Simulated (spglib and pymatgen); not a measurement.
Ba$_{2}$HoTaO$_{6}$: one structure

Here is the system:

```
Ba2HoTaO6
1.0
    0.00000     4.25964     4.25964
    4.25964     0.00000     4.25964
    4.25964     4.25964     0.00000
Ba Ho Ta O
2 1 1 6
Direct
  0.75000   0.75000   0.75000
  0.25000   0.25000   0.25000
  0.00000   0.00000   0.00000
  0.50000   0.50000   0.50000
  0.73646   0.73646   0.26354
  0.26354   0.26354   0.73646
  0.26354   0.73646   0.73646
  0.73646   0.26354   0.26354
  0.73646   0.26354   0.73646
  0.26354   0.73646   0.26354
```

Question: What is the symmetry of this crystal? Give space group, standard cell and sites.

Answer: Cubic, point group m-3m, Pearson symbol cF40; the primitive cell holds 10 atoms. Sites, in one of the equivalent choices of origin:

Space group Fm-3m (No. 225); a = 8.519 Å, b = 8.519 Å, c = 8.519 Å, α = 90.00°, β = 90.00°, γ = 90.00°

```
atom  site  symmetry       x       y       z
----  ----  --------  ------  ------  ------
Ba      8c      -43m  0.2500  0.2500  0.2500
Ho      4a      m-3m  0.0000  0.0000  0.0000
Ta      4b      m-3m  0.5000  0.5000  0.5000
O      24e      4m.m  0.0000  0.0000  0.2635
```

Structure: Materials Project mp-13001, relaxed with DFT. Analysis: spglib and pymatgen, 0.01 Å.
